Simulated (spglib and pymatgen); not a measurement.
## Yb₂FeS₄ in Fd-3m

Space group Fd-3m, origin choice 1 (No. 227); a = b = c = 10.9057 Å, α = β = γ = 90.00°

```json
[
 {"atom": "Yb", "site": "16d", "symmetry": ".-3m", "x": "0.6250", "y": "0.6250", "z": "0.6250"},
 {"atom": "Fe", "site": "8a", "symmetry": "-43m", "x": "0.0000", "y": "0.0000", "z": "0.0000"},
 {"atom": "S", "site": "32e", "symmetry": ".3m", "x": "0.3685", "y": "0.3685", "z": "0.3685"}
]
```

Task: How many optical modes are there at Γ, of which symmetry, and which show in IR and Raman spectra?

Result: Point group m-3m, 14 atoms in the primitive cell, 42 modes. Γ = A1g + Eg + T1g + 3T2g + 2A2u + 2Eu + 5T1u + 2T2u. Acoustic: T1u. IR active: 4T1u. Raman active: A1g + Eg + 3T2g. Silent: T1g + 2A2u + 2Eu + 2T2u. (Labels as in phonopy's character tables, standard setting.)

Task: Which tensor components does the point group allow?

Result: 
```
Quantity                                                                                Value
------------------------  -------------------------------------------------------------------
Point group                                                                              m-3m
Centre of inversion                                                                       yes
Chiral (Sohncke) group                                                                     no
Spontaneous polarisation                                                            forbidden
Dielectric tensor                                       1 independent; non-zero ε11, ε22, ε33
Piezoelectric tensor                                                                 all zero
Elastic tensor            3 independent; non-zero C11, C12, C13, C22, C23, C33, C44, C55, C66
```

(Cartesian frame: a along x, b in the xy plane; Voigt indices.)

The structure is the DFT-relaxed one (GGA, GGA+U or r2SCAN) of Materials Project entry mp-5643. Worked out with spglib and pymatgen to 0.01 Å.
